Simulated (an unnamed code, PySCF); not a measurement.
Pair of molecules: FH2Sb (SMILES [F][SbH2]) (first 4 atoms) with FH2Sb (SMILES [F][SbH2]); geometry from B3LYP-D3(BJ)/def2-TZVP, rigid monomers moved along the line of their centres of mass till F1···Sb6 is 2.63 Å.
(charge 0, multiplicity 1):
```csv
atom,x (Å),y (Å),z (Å)
F,1.0039,-0.0292,0.9128
Sb,-0.7070,-0.0093,-0.0477
H,-1.1484,-1.5950,0.4409
H,0.0398,-0.6568,-1.4681
F,-1.0748,0.1405,2.5527
Sb,0.6015,-0.2241,3.5050
H,0.7215,-1.8414,2.9410
H,-0.2657,-0.7759,4.8971
```

Counterpoise-corrected where a basis set is named; no monomer relaxation.

Cores are frozen in the correlated methods. Filled d and f shells under p-block atoms count as core. CBS(a, b) extrapolates the correlation energy as X⁻³ and adds the Hartree–Fock energy of set b.

Run with the unnamed code (Gaussian orbitals); PySCF for the dispersion terms.  In def2 rows elements past Kr take small-core potentials, without spin–orbit coupling.

PBE/def2-TZVPPD gives -123.3 meV for the interaction energy.

Problem. How do the other levels lie against it? Give each less PBE: PBE-D3(BJ)/def2-TZVPPD, r2SCAN/def2-TZVPPD, PBE0/def2-TZVPPD, wB97M-V/def2-TZVPPD, MP2/CBS(def2-SVPD, def2-TZVPPD), MP2/CBS(def2-SVPD, def2-TZVPPD) + ΔCCSD(T)/def2-SVPD.

Solution. PBE-D3(BJ)/def2-TZVPPD -91.6; r2SCAN/def2-TZVPPD -135.5; PBE0/def2-TZVPPD -57.1; wB97M-V/def2-TZVPPD -198.8; MP2/CBS(def2-SVPD, def2-TZVPPD) -97.4; MP2/CBS(def2-SVPD, def2-TZVPPD) + ΔCCSD(T)/def2-SVPD -87.6 meV. 0 of 6 lie above PBE; the widest gap is to wB97M-V/def2-TZVPPD.

The unnamed code is a first-principles code.
